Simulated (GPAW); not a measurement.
Input and output of a relaxation of the atoms for Os (P-3m1, 2 atoms in the cell) (GPAW).

Computed with PBE, GPAW PAW datasets PBE (gpaw-data 1.0.1) (plane waves; GPAW 25.7.0).

The change in words: one atom moved by 0.15 angstrom; convergence.density: default → 1e-05 e/electron; optimizer: default → BFGS; fmax: default → 0.001 eV/Å. Reference geometry:
```yaml
crystal:
  lattice:
    - [1.35817, -2.35243, 0.00000]
    - [1.35817, 2.35243, 0.00000]
    - [0.00000, 0.00000, 4.29840]
  atoms:
    - { symbol: Os, position: [0.33333, 0.66667, 0.25000] }
    - { symbol: Os, position: [0.66667, 0.33333, 0.75000] }
```

Reference input (self-consistent single point, DFT PBE, plane waves, GPAW PAW datasets PBE (gpaw-data 1.0.1)): mode = pw; ecut = 550 eV; xc = PBE; kpts = 8 8 5; mesh shift (steps) = 0 0 0; occupations.name = fermi-dirac; occupations.width = 0.1 eV; nbands = -6; convergence.forces = 0.001 eV/Å; symmetry.symmorphic = false; symmetry.tolerance = 0.0005; maxiter = 120. This run's input differs from it in these lines:

```diff
@@ -1,2 +1,3 @@
 from ase import Atoms
+from ase.optimize import BFGS
 from ase.units import GPa
@@ -8,3 +9,3 @@
                     [0.000000, 0.000000, 4.298400]],
-              scaled_positions=[[0.333333, 0.666667, 0.250000],
+              scaled_positions=[[0.333333, 0.666667, 0.284897],
                                 [0.666667, 0.333333, 0.750000]],
@@ -17,3 +18,3 @@
             nbands=-6,
-            convergence={'forces': 0.001},
+            convergence={'forces': 0.001, 'density': 1e-05},
             symmetry={'symmorphic': False, 'tolerance': 0.0005},
@@ -22,2 +23,8 @@
 atoms.calc = calc
+
+opt = BFGS(atoms, logfile='-')
+converged = opt.run(fmax=0.001, steps=40)
+print('Relaxation converged:', converged)
+print('Cell:', atoms.cell.cellpar().round(4))
+print(atoms.get_scaled_positions().round(5))
```

Output, abridged:

```
     iter     time        total  log10-change:
                         energy   eigst   dens  force
iter:   1 --:--:--   -22.471631
iter:   2 --:--:--   -22.483001   -0.71  -1.41
iter:   3 --:--:--   -22.271656   -0.95  -1.41
iter:   4 --:--:--   -22.158085   -1.95  -1.92
iter:   5 --:--:--   -22.151626   -2.63  -1.85
iter:   6 --:--:--   -22.238651   -1.97  -1.81
iter:   7 --:--:--   -22.203694   -2.78  -2.02
iter:   8 --:--:--   -22.184315   -2.12  -2.14
iter:   9 --:--:--   -22.184826   -3.44  -2.93
iter:  10 --:--:--   -22.185140c  -3.60  -2.94
iter:  11 --:--:--   -22.184723c  -3.38  -2.90
iter:  12 --:--:--   -22.184393c  -4.18  -3.02
iter:  13 --:--:--   -22.184394c  -5.76  -3.80
iter:  14 --:--:--   -22.184395c  -6.05  -3.83
   [... 3 lines left out ...]
iter:  18 --:--:--   -22.184388c  -6.56  -4.05
iter:  19 --:--:--   -22.184390c  -6.78  -4.14
iter:  20 --:--:--   -22.184391c  -6.87  -4.53
iter:  21 --:--:--   -22.184389c  -7.36  -4.88
iter:  22 --:--:--   -22.184389c  -8.04c -4.86
iter:  23 --:--:--   -22.184390c  -8.21c -5.29c
iter:  24 --:--:--   -22.184390c  -9.26c -5.78c -2.95
iter:  25 --:--:--   -22.184390c  -9.66c -5.74c -3.28c
Converged after 25 iterations.

Dipole moment: (-0.000000, 0.000001, 0.720001) |e|*Ang

Energy contributions relative to reference atoms: (reference = -937847.914077)

Kinetic:        +19.688997
Potential:      -19.535489
External:        +0.000000
XC:             -21.920270
Entropy (-ST):   -0.030019
Local:           -0.402619
SIC:             +0.000000
--------------------------
Free energy:    -22.199399
Extrapolated:   -22.184390

Showing only first 2 kpts
 Kpt  Band  Eigenvalues  Occupancy
  0    12     13.55392    2.00000
  0    13     14.87884    2.00000
  0    14     14.87886    2.00000
  0    15     16.39361    0.23801

  1    12     13.39617    2.00000
  1    13     15.06016    1.99998
  1    14     15.39310    1.99933
  1    15     15.39312    1.99933

Fermi level: 16.19342

No gap
   [... lines left out ...]
Atomic positions and initial magnetic moments
Free energy:    -22.399254
Fermi level: 16.08091
No gap
Atomic positions and initial magnetic moments
Free energy:    -22.433621
Fermi level: 16.05572
No gap
Atomic positions and initial magnetic moments
Free energy:    -22.433801
   [... lines left out ...]

BFGS:    6 --:--:--      -22.433801        0.000674
Relaxation converged: True
Cell: [  2.7163   2.7163   4.2984  90.      90.     120.    ]
[[0.33333 0.66667 0.26745]
 [0.66667 0.33333 0.76745]]
Energy (eV): -22.421733
Stress tensor:
    -0.086055     0.000000     0.000000
     0.000000    -0.086055    -0.000000
     0.000000    -0.000000    -0.086773
Stress (GPa, Voigt): [-13.7875 -13.7875 -13.9025  -0.       0.       0.    ]
```

The run converged. GPAW prints stress with tension positive. 

Summary of the result:
```
Quantity                                                       Value
-------------------------------------------------------  -----------
Free energy E − TS (from the program's reference atoms)  -22.4338 eV
Fermi level (on the code's own zero)                        16.06 eV
Pressure                                                   13.83 GPa
Relaxation steps                                                   6
```

The starting cell has typed, rounded lattice constants, without a prior relaxation at this level. Its lattice was rescaled by up to half a per cent. For this run, on top of that: one atom moved by 0.15 angstrom. Spin polarisation is off. The relaxation keeps the symmetry of its start, so its end need not be a minimum.

Cost on one core of a shared machine: roughly 60 s.
